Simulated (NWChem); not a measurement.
System: C₃H₄N₂; SMILES C1=NCN=C1

```xyz
9

C      0.7372     0.0000     0.9031
N      1.1817     0.0000    -0.2994
C      0.0000     0.0000    -1.1202
N     -1.1817     0.0000    -0.2994
C     -0.7372     0.0000     0.9031
H      1.3939     0.0000     1.7796
H      0.0000    -0.8814    -1.7877
H      0.0000     0.8814    -1.7877
H     -1.3939     0.0000     1.7796
```
Atoms are numbered in this order, from 1.

Results from NWChem. Pople sets run with spherical d functions. Geometry: optimised at PBE0/def2-SVP. GIAO values for the isolated, static molecule; σ is the absolute isotropic shielding, δ = σ(reference) − σ with the isolated reference molecule computed at the same levels (13C: tetramethylsilane, 1H: tetramethylsilane, 15N: ammonia).

For level PBE0/pcSseg-1:

- δ C1 (ppm): 164.7
- δ N2 (ppm): 429.3
- δ C3 (ppm): 97.0
- δ H7 (ppm): 5.84

Estimate the same quantities for level Hartree-Fock/6-31G*.


| Quantity | Value |
|---|---|
| δ C1 (ppm) | 157.5 |
| δ N2 (ppm) | 395.5 |
| δ C3 (ppm) | 82.6 |
| δ H7 (ppm) | 5.28 |
